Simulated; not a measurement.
# 1T-NiSeTe monolayer in a perpendicular field, part 3 of 3

What dipole does a perpendicular field induce in the 1T-NiSeTe monolayer? A positive field points along +c.

Plane-wave DFT, PBE-D3(BJ), built-in PAW (the session's first sound run).

So far. Step 7 (Single point, field -0.3 V/Å): The dipole is -0.148 e·Å, -0.0991 e·Å from its value without field. Step 8 (Response, atoms held): The induced dipole is that of a conductor 5.35 Å thick.

## 9. With spin-orbit coupling, k-mesh 12×12×1

This step: plane-wave DFT, PBE, fully relativistic PAW with spin-orbit coupling.

Heavy atoms split their bands by spin-orbit coupling, so this run uses fully relativistic files and two-component states.

Contents of input.yaml:

```yaml
crystal:
  lattice:
    - [3.5927415866, 0.0, 0.0]
    - [-1.7963707933, 3.1114054832, 0.0]
    - [0.0, 0.0, 20.6767438078]
  atoms:
    - { symbol: Te, position: [0.6666666667, 0.3333333333, 0.435271631] }
    - { symbol: Ni, position: [0.0, 0.0, 0.5055585354] }
    - { symbol: Se, position: [0.3333333333, 0.6666666667, 0.564728369] }
kpoints:
  mp_grid: { grid: [12, 12, 1] }
  band_path: { path: [[0, 0, 0], [0.12, 0, 0]], npoints: 24 }
hamiltonian:
  xc: pbe
  pseudopotentials: { kind: paw_fr }
magnetization:
  noncollinear: true
  spin_orbit: true
scf:
  occupations: { method: fermi_dirac, width: 0.02585 }
  convergence: { dr2_threshold: 1.0e-09 }
efield:
  axis: 3
  dipole_correction: true
  ramp_position: 0.97
  ramp_width: 0.06
  amplitude: 0
output:
  write_potential: true
  write_density: true
  volumetric_format: npy
```

Run with:

```bash
> dft run input.yaml --threads 4 --pin off --max-ram 6144MiB --backend cpu --events-out ev --progress --plain --runs-dir out
```

Numbers of over 12 decimals in the logs are rounded to 6 here.

Output:

```text
[...]
non-collinear run that drives no moment, with spin-orbit: no starting moment large enough to seed its density (crystal.atoms[].spin), no starting occupations that ask for one, no magnetisation constraint and no magnetic field, so the semilocal B_xc is pinned to zero
Crystal: 3 atoms, lattice volume = 231.134 Å³
Basis set: ecut = 420 eV, 4425 PW (Γ)
Bands: 60, of which v1, the nominal top of the filled ones, is band 50 counted from 1 (49 counted from 0)
Symmetry: 6 space group operations + 6 with time reversal
[...]
k-points: 19 of 144 (time reversal used)
Projection manifold: j_resolved (fully-relativistic pseudo-atomic orbitals)
[...]
SCF iter   1: F=—  HF=-18294.159283 eV  |F-HF|=—  |Δ(HF+E_count)|=         —  Δρ=7.08e-2  dr2=1.55e1  dr2_m=0.00e0 (ungated)  ethr=3.10e-3  |M|=0.00e0 ∫|m|=0.00e0 μB  |m|>n=0.0e0 m-floor=0.0e0 τ_xc=0.0e0  β_m=1.00  p=0.000 e·Å  D=4.64e-7 V/Å  ΔV_dip=-0.00 eV  dr2_dipole=6.14e-1  V_vac-E_F(+/−)=6.10/6.10 eV  ⟨swp⟩=13.6  Hψ=6675  notcnv=0
[...]
spin=Noncollinear: LDOS preconditioning applied to the charge; magnetization (m_x, m_y, m_z) channels mix plain (no charge-response kernel on spin).
SCF iter   2: F=—  HF=-18294.577431 eV  |F-HF|=—  |Δ(HF+E_count)|=   4.18e-1  Δρ=1.23e-1  dr2=2.48e1  dr2_m=0.00e0 (ungated)  ethr=3.10e-3  |M|=0.00e0 ∫|m|=0.00e0 μB  |m|>n=0.0e0 m-floor=0.0e0 τ_xc=0.0e0  β_m=0.23  p=-0.019 e·Å  D=-1.45e-2 V/Å  ΔV_dip=0.30 eV  dr2_dipole=4.49e-3  V_vac-E_F(+/−)=4.59/4.29 eV  ⟨swp⟩=4.5  Hψ=2839  notcnv=0  defer=76
[...]
spin=Noncollinear: Resta preconditioning applied to the charge; magnetization (m_x, m_y, m_z) channels mix plain (no charge-response kernel on spin).
SCF iter   3: F=—  HF=-18292.656754 eV  |F-HF|=—  |Δ(HF+E_count)|=    1.92e0  Δρ=3.09e-2  dr2=1.50e0  dr2_m=0.00e0 (ungated)  ethr=3.10e-3  |M|=0.00e0 ∫|m|=0.00e0 μB  |m|>n=0.0e0 m-floor=0.0e0 τ_xc=0.0e0  β_m=0.36  p=-0.065 e·Å  D=-5.11e-2 V/Å  ΔV_dip=1.06 eV  dr2_dipole=6.34e-2  V_vac-E_F(+/−)=5.63/4.57 eV  ⟨swp⟩=3.1  Hψ=2413  notcnv=0  defer=86
[...]
SCF iter  13: F=-18292.479036 eV  HF=-18292.479036 eV  |F-HF|=3.31e-10  |Δ(HF+E_count)|=  3.06e-10  Δρ=5.49e-7  dr2=5.52e-10  dr2_m=0.00e0 (ungated)  ethr=2.00e-12  |M|=0.00e0 ∫|m|=0.00e0 μB  |m|>n=0.0e0 m-floor=0.0e0 τ_xc=0.0e0  p=-0.050 e·Å  D=-3.93e-2 V/Å  ΔV_dip=0.81 eV  dr2_dipole=2.47e-13  V_vac-E_F(+/−)=5.17/4.36 eV  ⟨swp⟩=16.3  Hψ=4910  notcnv=0
SCF 1 converged in 13 iterations: F = -18292.479036 eV  dr2 = 5.52e-10
[...]
SCF converged after 13 iterations
Magnetization: |M| = 0.0000 μB,  M = (+0.0000, +0.0000, +0.0000) μB
Absolute magnetization: 0.0000 μB (∫|m|)
  site 0: m = (+0.0000, +0.0000, +0.0000) μB, |m| = 0.0000 μB  (R = 1.04 Å)
  site 1: m = (+0.0000, +0.0000, +0.0000) μB, |m| = 0.0000 μB  (R = 0.99 Å)
  site 2: m = (+0.0000, +0.0000, +0.0000) μB, |m| = 0.0000 μB  (R = 0.99 Å)
Free energy (F): -18292.479036 eV
[...]
Internal energy: -18292.474784 eV  (E = F + TS)
E sigma→0 (E₀):  -18292.476910 eV
Entropy (-TS):   -0.004252 eV (-1.417 meV/atom)
Fermi energy:    -0.311792 eV
Dipole field:    D = -0.039326 V/Å  (p = -0.050232 e·Å, saw-weighted, corrected)
Work function:   Φ+ = 5.1681 eV   Φ− = 4.3550 eV
[...]
--- Band table (eV; the first three rows and the last of 19) ---
  k-point 0: bands = [... 46 lower, -0.0763, -0.0763, 0.2944, 0.2944, 1.3922, 1.3922, 1.9048, 1.9048, ... 6 higher]
  k-point 1: bands = [... 46 lower, -0.4048, -0.3493, 0.0140, 0.0194, 1.0588, 1.0700, 1.6517, 1.6554, ... 6 higher]
  k-point 2: bands = [... 46 lower, -0.8973, -0.7069, -0.3922, -0.3885, 0.2170, 0.2347, 1.4410, 1.4444, ... 6 higher]
  k-point 18: bands = [... 46 lower, -2.0265, -1.9475, -1.8624, -1.7918, -0.3503, -0.2362, 0.4464, 0.4917, ... 6 higher]
```

Run time: 20 s. Hardware: 4 threads of Intel Xeon Platinum 8559C (Emerald Rapids), shared host; peak memory 1.7 GiB.

Numbers from this step:

- energy at zero smearing: -18292.4769 eV
- work function, upper face: 5.168 eV
- work function, lower face: 4.355 eV
- dipole along the normal: -0.05023 e·Å
- step between the vacuum levels: 0.8131 eV

Electronic bands along the path, in eV, zero at the Fermi level:

```csv
point,band 43,band 44,band 45,band 46,band 47,band 48,band 49,band 50
Γ,-1.92,-1.92,-0.89,-0.89,0.24,0.24,0.61,0.61
halfway,-1.95,-1.89,-0.90,-0.81,0.07,0.09,0.44,0.44
end,-1.99,-1.91,-0.94,-0.69,-0.42,-0.25,0.15,0.15
```

The work function of the upper face is 5.17 eV.

## 10. Spin splitting near the zone centre, field 0

This step: plane-wave DFT, PBE, fully relativistic PAW with spin-orbit coupling; spin splitting near the zone centre.

Levels that meet at the zone centre are followed outwards; a split that grows in proportion to k gives the Rashba parameter as ΔE/2k.

Numbers from this step:

```yaml
largest_split_over_2k_that_stays_linear_in_k: 0.3367 eV Å
```

Groups of levels that meet at the zone centre and whose split, tested at two k, grows in proportion to k or stays under 1 meV; groups that fail this test are left out. Spin splitting, by row:

| level at the first point (eV from the Fermi level) | states | split at k = 0.030 1/A (eV) | split over 2k (eV Å) |
| --- | --- | --- | --- |
| -2.372 | 2 | 1.00e-4 | 0 |
| -1.918 | 2 | 0.0157 | 0.2592 |
| -0.8854 | 2 | 0.0204 | 0.3367 |
| 0.2355 | 2 | 0.0037 | 0.06107 |
| 0.6062 | 2 | 1.00e-4 | 0 |
| 1.704 | 2 | 0.0032 | 0.05282 |
| 2.217 | 2 | 1.00e-4 | 0 |

## 11. With spin-orbit coupling, k-mesh 12×12×1, field 0.3 V/Å

This step: plane-wave DFT, PBE, fully relativistic PAW with spin-orbit coupling.

The same in a field along the normal.

input.yaml, as its differences from that of step 9:

```diff
@@ -24,5 +24,5 @@
   dipole_correction: true
-  ramp_position: 0.97
-  ramp_width: 0.06
-  amplitude: 0
+  ramp_position: 0.9433
+  ramp_width: 0.1046
+  amplitude: 0.3
 output:
```

Output:

```text
[...]
Crystal: 3 atoms, lattice volume = 231.134 Å³
Basis set: ecut = 420 eV, 4425 PW (Γ)
Bands: 60, of which v1, the nominal top of the filled ones, is band 50 counted from 1 (49 counted from 0)
Symmetry: 6 space group operations + 6 with time reversal
[...]
k-points: 19 of 144 (time reversal used)
[...]
k-point 1: bands = [... 46 lower, -0.4219, -0.3513, 0.0056, 0.0087, 1.0409, 1.0542, 1.6328, 1.6370, ... 6 higher]
  k-point 2: bands = [... 46 lower, -0.8981, -0.7088, -0.4034, -0.3990, 0.2060, 0.2179, 1.4234, 1.4274, ... 6 higher]
  k-point 18: bands = [... 46 lower, -2.0451, -1.9648, -1.8720, -1.8029, -0.3620, -0.2491, 0.4299, 0.4758, ... 6 higher]
[key lines of the parts left out:]
SCF converged after 13 iterations
Magnetization: |M| = 0.0000 μB,  M = (+0.0000, +0.0000, +0.0000) μB
Free energy (F): -18292.478876 eV
Fermi energy:    -0.322442 eV
Dipole field:    D = 0.038605 V/Å  (p = 0.049311 e·Å, saw-weighted, corrected)
```

Elapsed: 21 s, on 4 threads; peak memory 1.7 GiB; 80 s of CPU time.

This step gave:

| Item | Value |
| --- | --- |
| energy at zero smearing | -18292.4767 eV |
| dipole along the normal | 0.04931 e·Å |

The dipole is 0.0493 e·Å.

## 12. Spin splitting near the zone centre, field 0.3 V/Å

This step: plane-wave DFT, PBE, fully relativistic PAW with spin-orbit coupling; spin splitting near the zone centre.

Numbers from this step:

* largest split over 2k that stays linear in k: 0.3615 eV Å

## 13. The same run with other settings

This step: plane-wave DFT, PBE-D3(BJ), built-in PAW.

A run with a changed input: it repeats the earlier run at 0.1 V/Å with basis.xc_grid to 2, basis.ecutwfc to 51.4 Ry, scf.occupations.width from 0.02585 removed and scf.occupations.method from fermi_dirac to tetrahedron.

input.yaml, the sections that differ from step 11:

```yaml
kpoints:
  mp_grid: { grid: [18, 18, 1] }
  band_path:
    path: [[0, 0, 0], [0.5, 0, 0], [0.33333333, 0.33333333, 0], [0, 0, 0]]
    npoints: 16
hamiltonian:
  xc: pbe
  dispersion: d3bj
scf:
  occupations: { method: tetrahedron }
  convergence: { dr2_threshold: 1.0e-10 }
efield:
  axis: 3
  dipole_correction: true
  ramp_position: 0.9468
  ramp_width: 0.0977
  amplitude: 0.1
basis:
  xc_grid: 2
  ecutwfc: "51.4 Ry"
# crystal, output: as in step 11
# magnetization: removed
```

Output:

```text
[...]
Crystal: 3 atoms, lattice volume = 231.134 Å³
Basis set: ecut = 699.332627 eV, 9719 PW (Γ), exchange–correlation on 64×64×360 points (8 copies of the dense FFT grid, shifted against one another)
Bands: 30, of which v1, the nominal top of the filled ones, is band 25 counted from 1 (24 counted from 0)
Symmetry: 6 space group operations
[...]
k-points: 37 of 324 (time reversal used)
[...]
SCF iter   1: F=—  HF=-18291.824374 eV  |F-HF|=—  |Δ(HF+E_count)|=         —  Δρ=7.02e-2  dr2=1.53e1  ethr=3.10e-3  p=0.032 e·Å  D=2.49e-2 V/Å  ΔV_dip=-0.52 eV  dr2_dipole=6.02e-1  V_vac-E_F(+/−)=6.71/5.42 eV  ⟨swp⟩=10.6  Hψ=6022  notcnv=0
[...]
SCF iter  17: F=-18290.156927 eV  HF=-18290.156927 eV  |F-HF|=4.00e-11  |Δ(HF+E_count)|=   4.29e-8  Δρ=2.52e-8  dr2=1.75e-12  ethr=1.00e-12  p=-0.016 e·Å  D=-1.26e-2 V/Å  ΔV_dip=0.26 eV  dr2_dipole=2.92e-13  V_vac-E_F(+/−)=5.76/3.70 eV  ⟨swp⟩=2.2  Hψ=3129  notcnv=0
SCF 1 converged in 17 iterations: F = -18290.156927 eV  dr2 = 1.75e-12
[...]
SCF converged after 17 iterations
Stability not checked: this state was not tested for a lower state beside it, because cold or Methfessel-Paxton smearing, or corrected tetrahedra, fill the levels in a way that the test cannot read (fill_not_monotonic; see scf.lower_state_search)
Free energy (F): -18290.156927 eV
[...]
Internal energy: -18290.156927 eV  (E = F + TS)
E sigma→0 (E₀):  -18290.156927 eV
Fermi energy:    -0.301111 eV
Dipole field:    D = -0.012645 V/Å  (p = -0.016152 e·Å, saw-weighted, corrected)
Work function:   not extracted (applied field tilts the vacuum); planar V_es + V_field profile in the machine report
[...]
--- Band table (eV; the first three rows and the last of 37) ---
  k-point 0: bands = [... 21 lower, -2.2541, -1.1366, 0.0690, 0.0690, 1.6202, 1.6202, 3.1943, 4.2387, ... 1 higher]
  k-point 1: bands = [... 21 lower, -2.2556, -1.1027, -0.1470, 0.0042, 1.3666, 1.5861, 3.2551, 4.3250, ... 1 higher]
  k-point 2: bands = [... 21 lower, -2.2811, -1.0440, -0.6110, -0.1811, 0.7949, 1.5020, 3.4149, 4.5185, ... 1 higher]
  k-point 36: bands = [... 21 lower, -3.2503, -2.4885, -2.0223, -1.8581, -0.3112, 0.4455, 4.5316, 6.0693, ... 1 higher]
```

Elapsed: 16 s, on 4 threads; peak memory 1.2 GiB; 62 s of CPU time.

Numbers from this step:

```
dipole along the normal : -0.01615 e·Å
```

The electronic bands at the labelled points (eV, zero at the Fermi level):

```
  point  band 22  band 23  band 24  band 25  band 26  band 27  band 28  band 29
      Γ    -1.95    -0.84     0.37     0.37     1.92     1.92     3.50     4.54
halfway    -2.18    -1.44    -0.79    -0.67     0.24     1.57     4.39     4.86
      M    -2.22    -2.02    -1.98    -1.85     0.85     1.39     3.60     5.45
halfway    -2.54    -2.14    -1.85    -1.50     0.33     0.89     4.55     6.55
      K    -2.95    -2.19    -1.72    -1.56    -0.01     0.75     4.83     6.37
halfway    -2.15    -1.54    -1.44    -0.53     0.39     0.84     4.69     5.73
      Γ    -1.95    -0.84     0.37     0.37     1.92     1.92     3.50     4.54
```

```
                     quantity  this run  earlier run  difference
dipole along the normal (e·Å)  -0.01615     -0.01596     -2.0e-4
```

It moves by -0.000196 e·Å.

Of the bands kept, 3 cross the Fermi level on this path.

## 14. Varying the input

Another changed input: it repeats the earlier run at 0.1 V/Å with scf.occupations.method from fermi_dirac to methfessel_paxton, scf.occupations.width from 0.02585 to 0.15 and scf.convergence.dr2_threshold from 1e-10 to 1e-05.

input.yaml, as its differences from that of step 13:

```diff
@@ -18,4 +18,4 @@
 scf:
-  occupations: { method: tetrahedron }
-  convergence: { dr2_threshold: 1.0e-10 }
+  occupations: { method: methfessel_paxton, width: 0.15 }
+  convergence: { dr2_threshold: 1.0e-05 }
 efield:
@@ -30,4 +30 @@
   volumetric_format: npy
-basis:
-  xc_grid: 2
-  ecutwfc: "51.4 Ry"
```

Output:

```text
[...]
Crystal: 3 atoms, lattice volume = 231.134 Å³
Basis set: ecut = 420 eV, 4425 PW (Γ)
Bands: 30, of which v1, the nominal top of the filled ones, is band 25 counted from 1 (24 counted from 0)
Symmetry: 6 space group operations
[...]
k-points: 37 of 324 (time reversal used)
[...]
SCF iter   1: F=—  HF=-18291.824612 eV  |F-HF|=—  |Δ(HF+E_count)|=         —  Δρ=7.09e-2  dr2=1.55e1  ethr=3.10e-3  p=0.032 e·Å  D=2.50e-2 V/Å  ΔV_dip=-0.52 eV  dr2_dipole=6.03e-1  V_vac-E_F(+/−)=6.70/5.42 eV  ⟨swp⟩=9.1  Hψ=5659  notcnv=0
[...]
SCF iter   9: F=-18290.155305 eV  HF=-18290.155304 eV  |F-HF|=9.48e-8  |Δ(HF+E_count)|=   5.25e-6  S|Δr|=    0.00e0  Δρ=1.81e-5  dr2=5.98e-7  ethr=7.76e-9  p=-0.016 e·Å  D=-1.25e-2 V/Å  ΔV_dip=0.26 eV  dr2_dipole=8.37e-9  V_vac-E_F(+/−)=5.76/3.70 eV  ⟨swp⟩=3.9  Hψ=3344  notcnv=0
SCF 1 converged in 9 iterations: F = -18290.155305 eV  dr2 = 5.98e-7
[...]
SCF converged after 9 iterations
[...]
Free energy (F): -18290.155305 eV
[...]
Internal energy: -18290.154005 eV  (E = F + TS)
E sigma→0 (E₀):  -18290.154980 eV
Entropy (-TS):   -0.001299 eV (-0.433 meV/atom)
Fermi energy:    -0.299117 eV
Dipole field:    D = -0.012630 V/Å  (p = -0.016132 e·Å, saw-weighted, corrected)
Work function:   not extracted (applied field tilts the vacuum); planar V_es + V_field profile in the machine report
[...]
--- Band table (eV; the first three rows and the last of 37) ---
  k-point 0: bands = [... 21 lower, -2.2514, -1.1389, 0.0657, 0.0657, 1.6203, 1.6203, 3.1978, 4.2273, ... 1 higher]
  k-point 1: bands = [... 21 lower, -2.2529, -1.1052, -0.1500, 0.0011, 1.3665, 1.5861, 3.2587, 4.3120, ... 1 higher]
  k-point 2: bands = [... 21 lower, -2.2784, -1.0466, -0.6130, -0.1838, 0.7948, 1.5018, 3.4186, 4.5031, ... 1 higher]
  k-point 36: bands = [... 21 lower, -3.2516, -2.4854, -2.0212, -1.8570, -0.3118, 0.4453, 4.5316, 6.0702, ... 1 higher]
```

The job ended after 6.6 s (4 threads; peak memory 0.71 GiB; 25 s of CPU time).

```csv
quantity,this run,earlier run,difference
dipole along the normal (e·Å),-0.01613,-0.01596,-1.8e-4
```

It moves by -0.000176 e·Å.

The change shows in the results, which are not taken further.

## 15. What came out

| Property | Result |
| --- | --- |
| gap without field | none |
| work function, upper face | 5.16 eV |
| step between the vacuum levels | 0.794 eV |
| equivalent conductor thickness, atoms held | 5.35 Å |
| largest split over 2k that stays linear in k at 0 V/Å | 0.337 eV Å |
| largest split over 2k that stays linear in k at 0.3 V/Å | 0.361 eV Å |

The induced dipole equals that of a perfect conductor 5.35 Å thick, while the outer atoms lie 2.68 Å apart. The two faces differ: the vacuum level above lies 0.79 eV higher than the one below. There is no gap over 0.03 eV, with or without the field. The main runs have no spin polarisation; a magnetic state could lie lower and would change these results. The field series itself is without spin-orbit coupling.

[Logs are printed without paths, hosts, clocks, repeated set-up lines and the standing remarks that a program may print on its own settings, such as how far it seeks lower states.]

[Hosts, paths, dates, database ids (printed as entryN), source tags and the programs' standing remarks are cut or masked in the printed files.]

[Maps of the electrostatic potential energy from the program leave out the sawtooth potential of an applied field or a dipole correction, so their vacuum need not be flat; planar profiles and work functions include it.]
